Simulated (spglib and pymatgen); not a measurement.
Bi₂TeI in R-3m

Space group R-3m, hexagonal axes (No. 166); a = b = 4.4368 Å, c = 57.3983 Å, α = β = 90.00°, γ = 120.00°

```json
[
 {"atom": "Bi", "site": "6c", "symmetry": "3m", "x": "0.0000", "y": "0.0000", "z": "0.4409"},
 {"atom": "Bi", "site": "6c", "symmetry": "3m", "x": "0.0000", "y": "0.0000", "z": "0.3192"},
 {"atom": "Te", "site": "6c", "symmetry": "3m", "x": "0.0000", "y": "0.0000", "z": "0.1950"},
 {"atom": "I", "site": "6c", "symmetry": "3m", "x": "0.0000", "y": "0.0000", "z": "0.0725"}
]
```

### Question
List all atoms of the conventional cell.

### Answer
24 atoms, in fractional coordinates:

| atom | x | y | z |
|---|---|---|---|
| Bi | 0.0000 | 0.0000 | 0.4409 |
| Bi | 0.0000 | 0.0000 | 0.5591 |
| Bi | 0.3333 | 0.6667 | 0.1076 |
| Bi | 0.3333 | 0.6667 | 0.2258 |
| Bi | 0.6667 | 0.3333 | 0.7742 |
| Bi | 0.6667 | 0.3333 | 0.8924 |
| Bi | 0.0000 | 0.0000 | 0.3192 |
| Bi | 0.0000 | 0.0000 | 0.6808 |
| Bi | 0.3333 | 0.6667 | 0.3475 |
| Bi | 0.3333 | 0.6667 | 0.9859 |
| Bi | 0.6667 | 0.3333 | 0.0141 |
| Bi | 0.6667 | 0.3333 | 0.6525 |
| Te | 0.0000 | 0.0000 | 0.1950 |
| Te | 0.0000 | 0.0000 | 0.8050 |
| Te | 0.3333 | 0.6667 | 0.4717 |
| Te | 0.3333 | 0.6667 | 0.8617 |
| Te | 0.6667 | 0.3333 | 0.1383 |
| Te | 0.6667 | 0.3333 | 0.5283 |
| I | 0.0000 | 0.0000 | 0.0725 |
| I | 0.0000 | 0.0000 | 0.9275 |
| I | 0.3333 | 0.6667 | 0.5942 |
| I | 0.3333 | 0.6667 | 0.7392 |
| I | 0.6667 | 0.3333 | 0.2608 |
| I | 0.6667 | 0.3333 | 0.4058 |

Coordinates from mp-23435 of the Materials Project (computed, not measured). (spglib and pymatgen; tolerance 0.01 Å.)
